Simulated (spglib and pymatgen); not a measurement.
Data:

```cif
data_CsErMo2O8
_chemical_formula_sum 'Cs1 Er1 Mo2 O8'
_space_group_name_H-M_alt 'P 1'
_space_group_IT_number 1
_cell_length_a 6.04971
_cell_length_b 6.04971
_cell_length_c 8.23393
_cell_angle_alpha 90.000
_cell_angle_beta 90.000
_cell_angle_gamma 120.000
loop_
_space_group_symop_operation_xyz
  'x, y, z'
loop_
_atom_site_label
_atom_site_type_symbol
_atom_site_fract_x
_atom_site_fract_y
_atom_site_fract_z
_atom_site_occupancy
Cs1 Cs 0.00000 0.00000 0.00000 1
Er1 Er 0.00000 0.00000 0.50000 1
Mo1 Mo 0.33333 0.66667 0.26487 1
Mo2 Mo 0.66667 0.33333 0.73513 1
O1 O 0.16962 0.83038 0.33522 1
O2 O 0.83038 0.16962 0.66478 1
O3 O 0.16962 0.33924 0.33522 1
O4 O 0.83038 0.66076 0.66478 1
O5 O 0.66076 0.83038 0.33522 1
O6 O 0.33924 0.16962 0.66478 1
O7 O 0.33333 0.66667 0.05180 1
O8 O 0.66667 0.33333 0.94820 1
```

Q: Determine the space group and list the independent atoms.

A: Trigonal, point group -3m, Pearson symbol hP12; the primitive cell holds 12 atoms. Sites, in one of the equivalent choices of origin:

Space group P-3m1 (No. 164); a = b = 6.050 Å, c = 8.234 Å, α = β = 90.00°, γ = 120.00°

```tsv
atom	site	symmetry	x	y	z
Cs	1a	-3m.	0.0000	0.0000	0.0000
Er	1b	-3m.	0.0000	0.0000	0.5000
Mo	2d	3m.	0.3333	0.6667	0.2649
O	6i	.m.	0.1696	0.3392	0.3352
O	2d	3m.	0.3333	0.6667	0.0518
```

Structure: Materials Project mp-1213682, relaxed with DFT. (spglib and pymatgen; tolerance 0.01 Å.)
